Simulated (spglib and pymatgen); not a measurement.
Space group C2/m (No. 12); a = 19.969 Å, b = 19.063 Å, c = 6.358 Å, α = 90.00°, β = 90.75°, γ = 90.00°

```json
[
 {"atom": "Ta", "site": "4h", "symmetry": "2", "x": "0.5000", "y": "0.1096", "z": "0.5000"},
 {"atom": "Ta", "site": "8j", "symmetry": "1", "x": "0.3331", "y": "0.3904", "z": "0.0208"},
 {"atom": "Br", "site": "4i", "symmetry": "m", "x": "0.1157", "y": "0.0000", "z": "0.1976"},
 {"atom": "Br", "site": "8j", "symmetry": "1", "x": "0.1119", "y": "0.1899", "z": "0.2162"},
 {"atom": "Br", "site": "8j", "symmetry": "1", "x": "0.0667", "y": "0.0983", "z": "0.7481"},
 {"atom": "Br", "site": "8j", "symmetry": "1", "x": "0.2780", "y": "0.3100", "z": "0.2569"},
 {"atom": "Br", "site": "4i", "symmetry": "m", "x": "0.2177", "y": "0.0000", "z": "0.7594"},
 {"atom": "Br", "site": "8j", "symmetry": "1", "x": "0.0999", "y": "0.4018", "z": "0.2760"},
 {"atom": "Br", "site": "8j", "symmetry": "1", "x": "0.2668", "y": "0.0979", "z": "0.2111"},
 {"atom": "Br", "site": "8j", "symmetry": "1", "x": "0.4449", "y": "0.1902", "z": "0.2600"},
 {"atom": "Br", "site": "4i", "symmetry": "m", "x": "0.4491", "y": "0.0000", "z": "0.2768"}
]
```

Primitive lattice vectors (Å):
```
 9.9845  -9.5317   0.0000
 9.9845   9.5317   0.0000
-0.0827   0.0000   6.3579
```

Task: Compute the reciprocal basis b1, b2, b3 (a_i·b_j = 2π δ_ij).

Result: rows in 1/Å:
```
 0.3146  -0.3296   0.0041
 0.3146   0.3296   0.0041
 0.0000   0.0000   0.9883
```

Zone volume 0.2050 Å⁻³.

Task: How many irreducible k-points remain of a Γ-centred 4×4×6 mesh, with time reversal?

Result: 34 of 96.

Coordinates from mp-1203015 of the Materials Project (computed, not measured). (spglib and pymatgen; tolerance 0.01 Å.)
